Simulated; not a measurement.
System: N vacancy in beta Si3N4 (charge state +1). Level of theory: PBE, PAW (plane waves to 420 eV).

Settings of the input:

Input for a build of the program from before 0.2:
```yaml
basis:
  ecutwfc: 420
  ecutrho_ratio: 4
  xc_grid: 2
kpoints:
  mp_grid: { grid: [1, 1, 1] }
hamiltonian:
  xc: pbe
  dispersion: none
  pseudopotentials: { kind: paw }
total_charge: 1
scf:
  occupations: { method: fermi_dirac, width: 0.01 }
  n_bands: 206
  lower_state_search: "off"
neb:
  images: 5
  f_tol: 0.05
  max_iterations: 50
  parallel_images: "off"
  order_check: false
```

End of the output, shortened:

```
SCF 241 converged in 7 iterations: F = -41027.902832 eV  dr2 = 6.72e-8
SCF 242 converged in 3 iterations: F = -41025.942001 eV  dr2 = 3.17e-8
NEB iter  48: max|band force component| = 3.082e-1 eV/Å  barrier→ = 3.7552 eV  barrier← = 3.7575 eV  CI = image 5  Δτ_max = 0.1505 Å  (34 SCF iters)
SCF 243 converged in 8 iterations: F = -41029.450466 eV  dr2 = 7.64e-8
SCF 244 converged in 9 iterations: F = -41028.803040 eV  dr2 = 1.20e-8
SCF 245 converged in 8 iterations: F = -41027.480964 eV  dr2 = 9.43e-8
SCF 246 converged in 8 iterations: F = -41027.902466 eV  dr2 = 5.63e-8
SCF 247 converged in 3 iterations: F = -41025.942001 eV  dr2 = 3.19e-8
NEB iter  49: max|band force component| = 2.186e-1 eV/Å  barrier→ = 3.7552 eV  barrier← = 3.7575 eV  CI = image 5  Δτ_max = 0.1955 Å  (36 SCF iters)
SCF 248 converged in 8 iterations: F = -41029.387442 eV  dr2 = 5.65e-8
SCF 249 converged in 9 iterations: F = -41029.572848 eV  dr2 = 2.61e-8
SCF 250 converged in 9 iterations: F = -41027.524850 eV  dr2 = 2.32e-8
SCF 251 converged in 8 iterations: F = -41027.887202 eV  dr2 = 9.55e-8
SCF 252 converged in 3 iterations: F = -41025.942001 eV  dr2 = 3.22e-8
NEB iter  50: max|band force component| = 2.395e-1 eV/Å  barrier→ = 3.7552 eV  barrier← = 3.7575 eV  CI = image 5  Δτ_max = 0.0766 Å  (37 SCF iters)
Free energy (F): -41025.942001 eV
Harris-Foulkes:  -41025.942001 eV  (|F-HF|=3.06e-8)
Internal energy: -41025.942001 eV  (E = F + TS)
E sigma→0 (E₀):  -41025.942001 eV
Fermi energy:    9.129838 eV
  max |Σ_I F_I| component: 7.64e-5 eV/Å
  band table: 206 bands, the self-consistency loop's own, not solved further and not probed for missing levels
```

### Question
The run ended here. Did the program accept it as a result?

### Answer
No. It said: NEB band did not converge after 50 iterations: max|band force component| = 2.39e-1 eV/Å (threshold 5.0e-2); raise `neb.max_iterations` in a new run, which can start from the last band evaluated (`neb.initial_path`, with `crystal.atoms` and `neb.final_atoms` set to its first and last images), add images, or start from endpoints closer to local minima.
